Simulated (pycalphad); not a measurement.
Computed with pycalphad from the COST 507 light-alloy database (1999), at 1 atm. These are 1990s assessments: newer ones move some temperatures and phases. Kinetics are ignored, which matters at the lower temperatures.

### Question
How does the equilibrium phase assembly of Al-37.05Zr (at.%) change on cooling from 2350 K to 510 K?

### Answer
| T (K) | phases above | phases below |
|---|---|---|
| 1898.2 | LIQUID | AL2ZR + LIQUID |
| 1869.1 | AL2ZR + LIQUID | AL2ZR + AL3ZR2 |
Changes were sought between steps of 40 K, so a narrower field can be missed.

Database names, with the compositions (at.%) that they take in these runs: AL2ZR: Al 67 Zr 33; AL3ZR2: Al 60 Zr 40.
